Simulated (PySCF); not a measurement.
Gas-phase reaction: SnH4 + 3 F + 3 SnF3 → 4 SnHF3

Method: PySCF energies plus ideal-gas RRHO corrections (1 bar). † marks an energy on the PBE0/def2-TZVP geometry and frequencies. MP2 freezes the core. Open shells (unrestricted): F (multiplicity 2), SnF3 (multiplicity 2); the rest are closed-shell singlets. Spin-orbit splitting is ignored; it lowers the true energy and changes the entropy of F. Sn: scalar-relativistic def2 core potential, no spin-orbit coupling. SnF3, SnHF3: computed as isolated molecules; such fragments, hydroxides, amides, oligomers or adducts are transient or little studied in the gas. MP2 isn't extrapolated to the basis-set limit.

ωB97M-V/def2-TZVP† gives ΔH°(298 K) = -1426 kJ.

Task: What do MP2/def2-TZVPP†, PBE/def2-TZVP†, ωB97X-V/def2-TZVP† give?

Result: MP2/def2-TZVPP†: -1513 kJ; PBE/def2-TZVP†: -1416 kJ; ωB97X-V/def2-TZVP†: -1447 kJ. For scale, ΔH°(298 K) is -1426 kJ at this level, -1447 kJ at ωB97X-V/def2-TZVP†, and runs from -1652 to -990 kJ over the 17 levels computed.
